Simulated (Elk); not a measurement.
**Does NaVBr3 carry moments in Elk?**

Wanted: the moments of NaVBr3 and the energy gained by spin polarisation.

Program: Elk 11.2.3 (patched build). Level of theory: PBE; all-electron APW+lo, Dirac cores, scalar-relativistic bands. Results are calculated unless marked as measured.

**1. Set-up**

The structure is cubic, space group Pm-3m (No. 221). Conventional cell: a = 4.193 Å, b = 4.193 Å, c = 4.193 Å, α = 90.00°, β = 90.00°, γ = 90.00°. Nearest to Na lie 12 Br at 2.96 Å. V has 6 Br at 2.10 Å nearest. Nearest to Br lie 2 V at 2.10 Å and 4 Na at 2.96 Å. invented: RbMnF3 (Pm-3m) with Br for F, V for Mn, Na for Rb. Farther neighbours and most contacts between anions are not listed.

The cell is a made-up one and need not be a known phase.

The V–Br (2.10 Å) distance is far shorter than such contacts usually are: the cell is unrelaxed and compressed, and its state need not be the compound's.

**2. Run 1 (ferro +)**

The parallel start comes first: it fits the smallest cell, keeps the most symmetry and shows whether parallel moments form.

Moments are seeded by fields in the spheres (the last three columns under atoms), set against the wanted direction and reduced each loop.

File elk.in:

```
tasks
  0
  33
  73

xctype
  20

rgkmax
  7.0

nempty
  12

swidth
  0.003

reducebf
  0.6

epsengy
  1e-05

maxscl
  100

lmaxi
  3

nrmtscf
  0.5

lmaxapw
  10

lmaxo
  8

spinpol
  .true.

sppath
  './'

avec
  7.92325692341 0.00000000000 0.00000000000
  0.00000000000 7.92325692341 0.00000000000
  0.00000000000 0.00000000000 7.92325692341

atoms
  3
  'Na.in'
  1
  0.0000000000 0.0000000000 0.0000000000   0.000000 0.000000 0.000000
  'V.in'
  1
  0.5000000000 0.5000000000 0.5000000000   0.000000 0.000000 -0.200000
  'Br.in'
  3
  0.5000000000 0.0000000000 0.5000000000   0.000000 0.000000 0.000000
  0.5000000000 0.5000000000 0.0000000000   0.000000 0.000000 0.000000
  0.0000000000 0.5000000000 0.5000000000   0.000000 0.000000 0.000000

ngridk
  6 6 6

plot3d
  0 0 0
  1 0 0
  0 1 0
  0 0 1
  21 21 21
```

The run is started by

```console
OMP_NUM_THREADS=4 elk
```

Numbers of over 12 decimals in the logs are rounded to 6 here.

Log:

```text
Warning(gndstate): core states of species 3 leak from the muffin-tin :   0.4497557738E-03

--- INFO.OUT ---
┌─────────────────────────┐
│ Elk code version 11.2.3 │
└─────────────────────────┘

All units are atomic (Hartree, Bohr, etc.)

┌─────────────────────────────────────────────────┐
│ Ground-state run starting from atomic densities │
└─────────────────────────────────────────────────┘

Lattice vectors :
   7.923256923       0.000000000       0.000000000
   0.000000000       7.923256923       0.000000000
   0.000000000       0.000000000       7.923256923

Reciprocal lattice vectors :
  0.7930053724       0.000000000       0.000000000
   0.000000000      0.7930053724       0.000000000
   0.000000000       0.000000000      0.7930053724

Unit cell volume      :    497.4062253
Brillouin zone volume :   0.4986873924

Muffin-tin inner radius fraction :   0.1000000000E-01

Nuclei treated as point charges

Species : 1 (Na)
 parameters loaded from : Na.in
 name : sodium
 nuclear charge    :   -11.00000000
 electronic charge :    11.00000000
 atomic mass :    41907.78703
 muffin-tin radius :    2.200000000
 number of radial points in muffin-tin :    197
 inner part over the whole radius :   0.9716655643E-02
 number on inner part of muffin-tin    :    134
 approximate nuclear radius :   0.5574345702E-04
 number of mesh points to nuclear radius :     53
 atomic positions (lattice), magnetic fields (Cartesian) :
  1 :   0.00000000  0.00000000  0.00000000    0.00000000  0.00000000  0.00000000

Species : 2 (V)
 parameters loaded from : V.in
 name : vanadium
 nuclear charge    :   -23.00000000
 electronic charge :    23.00000000
 atomic mass :    92860.67382
 muffin-tin radius :    1.955814231
 number of radial points in muffin-tin :    249
 inner part over the whole radius :   0.9919526604E-02
 number on inner part of muffin-tin    :    171
 approximate nuclear radius :   0.6897515165E-04
 number of mesh points to nuclear radius :     76
 atomic positions (lattice), magnetic fields (Cartesian) :
  1 :   0.50000000  0.50000000  0.50000000    0.00000000  0.00000000 -0.20000000

Species : 3 (Br)
 parameters loaded from : Br.in
 name : bromine
 nuclear charge    :   -35.00000000
 electronic charge :    35.00000000
 atomic mass :    145656.0816
 muffin-tin radius :    1.955814231
 number of radial points in muffin-tin :    249
 inner part over the whole radius :   0.9859847015E-02
 number on inner part of muffin-tin    :    172
 approximate nuclear radius :   0.7858070945E-04
 number of mesh points to nuclear radius :     80
 atomic positions (lattice), magnetic fields (Cartesian) :
  1 :   0.50000000  0.00000000  0.50000000    0.00000000  0.00000000  0.00000000
  2 :   0.50000000  0.50000000  0.00000000    0.00000000  0.00000000  0.00000000
  3 :   0.00000000  0.50000000  0.50000000    0.00000000  0.00000000  0.00000000

Total number of atoms per unit cell :    5
Total muffin-tin volume :    169.9542781
 ratio of muffin-tin to unit cell volume :   0.3416810434

Spin treatment :
 spin-polarised
 global magnetic field (Cartesian) :    0.000000000       0.000000000       0.000000000
 collinear magnetisation in z-direction

Number of Bravais lattice symmetries :   48
Number of crystal symmetries         :   48
Crystal has inversion symmetry
Real symmetric eigensolver will be used

k-point grid :      6     6     6
k-point offset :    0.000000000       0.000000000       0.000000000
k-point set is reduced with full crystal symmetry group
Total number of k-points :       20

Muffin-tin radius times maximum |G+k| :    7.000000000
 using average radius
Maximum |G+k| for APW functions       :    3.491878964
Maximum (1/2)|G+k|²                   :    6.096609349
Maximum |G| for potential and density :    12.00000000
Constant for pseudocharge density :    7
 order of it for each species :   14  14  14
 order of it for pair densities of each species (exact exchange by exxq0 0: 16) :   12   9   9
Radial integration step length :    1

G-vector grid sizes :     32    32    32
Number of G-vectors :    14411

Maximum angular momentum used for
 APW functions            :   10
 outer part of muffin-tin :    8
 inner part of muffin-tin :    3

Total nuclear charge    :   -139.0000000
Total core charge       :    66.00000000
Total valence charge    :    73.00000000
Total excess charge     :    0.000000000
Total electronic charge :    139.0000000

Effective Wigner radius, rₛ :   0.9488610123

Number of empty states         :     60
Total number of valence states :    194
Total number of core states    :     66

Third-order local-orbitals added for an l without core states : T
Total number of local-orbitals :     89

Exchange-correlation functional :     20     0     0
 Perdew-Burke-Ernzerhof, Phys. Rev. Lett. 77, 3865 (1996)
 gradient requirement :    1
 generalised gradient approximation (GGA)

Smearing type :    3
 Fermi-Dirac
Smearing width :   0.3000000000E-02
Effective electronic temperature (K) :    947.3250744

Mixing type :    3
 Broyden mixing, J. Phys. A: Math. Gen. 17, L317 (1984)

Kohn-Sham potential initialised from atomic data

┌──────────────────────────────┐
│ Self-consistent loop started │
└──────────────────────────────┘

┌─────────────────┐
│ Loop number : 1 │
└─────────────────┘

Energies :
 Fermi                       :     0.231620
 sum of occupied eigenvalues :     -5173.4834837514
 electron kinetic            :      9145.8425907255
 core electron kinetic       :      8296.2652315767
 Coulomb                     :     -17740.894317431
 Coulomb potential           :     -13850.806640111
 nuclear-nuclear             :     -1184.3363398620
 electron-nuclear            :     -19288.395977848
 Hartree                     :      2731.8380002791
 Madelung                    :     -10815.490997376
 xc potential                :     -468.46138537258
 xc effective B-field        :    -0.39804028238356E-01
 external B-field            :      0.000000
 exchange                    :     -331.31707462048
 correlation                 :     -6.733621
 electron entropic           :    -0.29311331995537E-02
 total energy                :     -8933.1053534323
 (external B-field energy excluded from total)

Density of states at Fermi energy :    101.5074657
 (states/Hartree/unit cell)

Estimated indirect band gap :   0.9626239702E-03
 from k-point 8 to k-point 18
Estimated direct band gap   :   0.4605500592E-02
 at k-point 19

Charges :
 core                        :    66.00000000
 valence                     :    73.00000000
 interstitial                :    10.37766660
 muffin-tins (core leakage)
  species : 1 (Na)
   atom 1                    :    10.02787656     ( -0.2150173836E-04)
  species : 2 (V)
[...]
atom 2                    :   0.1908569142E-01
   atom 3                    :   0.1908569142E-01
 total in muffin-tins        :    1.393380790
 total moment                :    1.622993272

┌─────────────────┐
│ Loop number : 2 │
└─────────────────┘

Energies :
 Fermi                       :     0.235150
 sum of occupied eigenvalues :     -5173.2129746270
 electron kinetic            :      9144.8977327336
 core electron kinetic       :      8295.8104123130
 Coulomb                     :     -17740.784549647
 Coulomb potential           :     -13851.160334469
 nuclear-nuclear             :     -1184.3363398620
 electron-nuclear            :     -19287.805402948
 Hartree                     :      2731.3571931625
 Madelung                    :     -10815.204382413
 xc potential                :     -466.90032293980
 xc effective B-field        :    -0.38682880446621E-01
 external B-field            :      0.000000
 exchange                    :     -331.29144385504
 correlation                 :     -6.733234
 electron entropic           :    -0.28029720755335E-02
 total energy                :     -8933.9142974257
 (external B-field energy excluded from total)

Density of states at Fermi energy :    95.72051187
 (states/Hartree/unit cell)

Estimated indirect band gap :   0.7916915921E-03
 from k-point 5 to k-point 18
Estimated direct band gap   :   0.4502215640E-02
 at k-point 19

Charges :
 core                        :    66.00000000
 valence                     :    73.00000000
 interstitial                :    10.39801205
 muffin-tins (core leakage)
  species : 1 (Na)
   atom 1                    :    10.02852638     ( -0.2150173834E-04)
  species : 2 (V)
   atom 1                    :    22.03068532     ( -0.4489872896E-04)
  species : 3 (Br)
   atom 1                    :    32.18092541     (  0.4525924719E-03)
   atom 2                    :    32.18092541     (  0.4525924719E-03)
   atom 3                    :    32.18092541     (  0.4525924719E-03)
 total in muffin-tins        :    128.6019879
 total calculated charge     :    138.9987150
 total charge                :    139.0000000
 error                       :   0.1285015255E-02

Moments :
 interstitial                :   0.2283922529
 muffin-tins
  species : 1 (Na)
   atom 1                    :   0.8212485297E-02
  species : 2 (V)
   atom 1                    :    1.304731112
  species : 3 (Br)
   atom 1                    :   0.1846261258E-01
   atom 2                    :   0.1846261258E-01
   atom 3                    :   0.1846261258E-01
 total in muffin-tins        :    1.368331435
 total moment                :    1.596723688

RMS change in Kohn-Sham potential (target) :    2.779485914     (  0.1000000000E-05)
Absolute change in total energy (target)   :   0.8089439934     (  0.1000000000E-04)

[... loops 3 to 16 left out ...]

┌──────────────────┐
│ Loop number : 17 │
└──────────────────┘

Energies :
 Fermi                       :     0.437301
 sum of occupied eigenvalues :     -5151.5731158906
 electron kinetic            :      9144.0662367129
 core electron kinetic       :      8295.3904380209
 Coulomb                     :     -17737.881896826
 Coulomb potential           :     -13856.506768329
 nuclear-nuclear             :     -1184.3363398620
 electron-nuclear            :     -19276.364023877
 Hartree                     :      2722.8184669130
 Madelung                    :     -10809.628512661
 xc potential                :     -439.10462129274
 xc effective B-field        :    -0.27962725646771E-01
 external B-field            :      0.000000
 exchange                    :     -330.90095028241
 correlation                 :     -6.727048
 electron entropic           :    -0.15920089670387E-02
 total energy                :     -8931.4452504574
 (external B-field energy excluded from total)

Density of states at Fermi energy :    50.01313404
 (states/Hartree/unit cell)

Estimated indirect band gap :   0.1219649855E-02
 from k-point 18 to k-point 9
Estimated direct band gap   :   0.6759174726E-02
 at k-point 18

Charges :
 core                        :    66.00000000
 valence                     :    73.00000000
 interstitial                :    10.74963189
 muffin-tins (core leakage)
  species : 1 (Na)
   atom 1                    :    10.07228518     ( -0.2150173579E-04)
  species : 2 (V)
   atom 1                    :    21.23847379     ( -0.4489868734E-04)
  species : 3 (Br)
   atom 1                    :    32.31320305     (  0.4497557691E-03)
   atom 2                    :    32.31320305     (  0.4497557691E-03)
   atom 3                    :    32.31320305     (  0.4497557691E-03)
 total in muffin-tins        :    128.2503681
 total calculated charge     :    138.9987230
 total charge                :    139.0000000
 error                       :   0.1277048737E-02

Moments :
 interstitial                :   0.3521846528
 muffin-tins
  species : 1 (Na)
   atom 1                    :   0.1510520700E-01
  species : 2 (V)
   atom 1                    :   0.9976996339
  species : 3 (Br)
   atom 1                    :   0.3829417731E-01
   atom 2                    :   0.3829417731E-01
   atom 3                    :   0.3829417731E-01
 total in muffin-tins        :    1.127687373
 total moment                :    1.479872026

RMS change in Kohn-Sham potential (target) :   0.1755537843E-06 (  0.1000000000E-05)
Absolute change in total energy (target)   :   0.9673665772E-05 (  0.1000000000E-04)

Convergence targets achieved

┌──────────────────┐
│ Loop number : 18 │
└──────────────────┘

Energies :
 Fermi                       :     0.437301
 sum of occupied eigenvalues :     -5151.5731147437
 electron kinetic            :      9144.0662260857
 core electron kinetic       :      8295.3904341380
 Coulomb                     :     -17737.881884745
 Coulomb potential           :     -13856.506762091
 nuclear-nuclear             :     -1184.3363398620
 electron-nuclear            :     -19276.364005828
 Hartree                     :      2722.8184609451
 Madelung                    :     -10809.628503700
 xc potential                :     -439.10461584076
 xc effective B-field        :    -0.27962765651551E-01
 external B-field            :      0.000000
 exchange                    :     -330.90094977172
 correlation                 :     -6.727048
 electron entropic           :    -0.15920073372259E-02
 total energy                :     -8931.4452484786
 (external B-field energy excluded from total)

Density of states at Fermi energy :    50.01310840
 (states/Hartree/unit cell)

Estimated indirect band gap :   0.1219634798E-02
 from k-point 18 to k-point 9
Estimated direct band gap   :   0.6759160102E-02
 at k-point 18

Charges :
 core                        :    66.00000000
 valence                     :    73.00000000
 interstitial                :    10.74963171
 muffin-tins (core leakage)
  species : 1 (Na)
   atom 1                    :    10.07228511     ( -0.2150173578E-04)
  species : 2 (V)
   atom 1                    :    21.23847305     ( -0.4489868849E-04)
  species : 3 (Br)
   atom 1                    :    32.31320337     (  0.4497557738E-03)
   atom 2                    :    32.31320337     (  0.4497557738E-03)
   atom 3                    :    32.31320337     (  0.4497557738E-03)
 total in muffin-tins        :    128.2503683
 total calculated charge     :    138.9987230
 total charge                :    139.0000000
 error                       :   0.1277048757E-02

Moments :
 interstitial                :   0.3521844336
 muffin-tins
  species : 1 (Na)
   atom 1                    :   0.1510515613E-01
  species : 2 (V)
   atom 1                    :   0.9977004231
  species : 3 (Br)
   atom 1                    :   0.3829405829E-01
   atom 2                    :   0.3829405829E-01
   atom 3                    :   0.3829405829E-01
 total in muffin-tins        :    1.127687754
 total moment                :    1.479872188

┌──────────────────────────────┐
│ Self-consistent loop stopped │
└──────────────────────────────┘

Warning : core states of species 3 leak from the muffin-tin :   0.4497557738E-03

Wrote STATE.OUT
```

Run time: 66 s. Hardware: 4 threads of Arm Neoverse V2, shared host; peak memory 0.26 GiB; 4.2 min of CPU time.

Spin moment in the muffin-tin sphere by atom:

| atom | spin moment in the muffin-tin sphere (μB) |
| --- | --- |
| Na1 | 0.015 |
| V2 | 0.998 |
| Br3 | 0.038 |
| Br4 | 0.038 |
| Br5 | 0.038 |

Numbers from this step:

```yaml
density_of_states_at_the_fermi_level: 1.838 states/eV/cell
moment_between_the_spheres: 0.3522 μB
magnetization: 1.480 μB
final_state: ferromagnetic
```

After 18 cycles the largest moment stands at 0.998 μB.

(Part 1 of 2 ends here.)

[Logs and program files are shortened in this print: banners, set-up blocks, solver, clock and traceback lines can be left out without a mark of their own.]

[Logs are printed without paths, hosts, clocks, repeated set-up lines and the standing remarks that a program may print on its own settings, such as how far it seeks lower states.]

[Hosts, paths, dates, database ids (printed as entryN), source tags and the programs' standing remarks are cut or masked in the printed files.]

[Where a cell is said to come from a database of computed structures, the database is the Materials Project.]
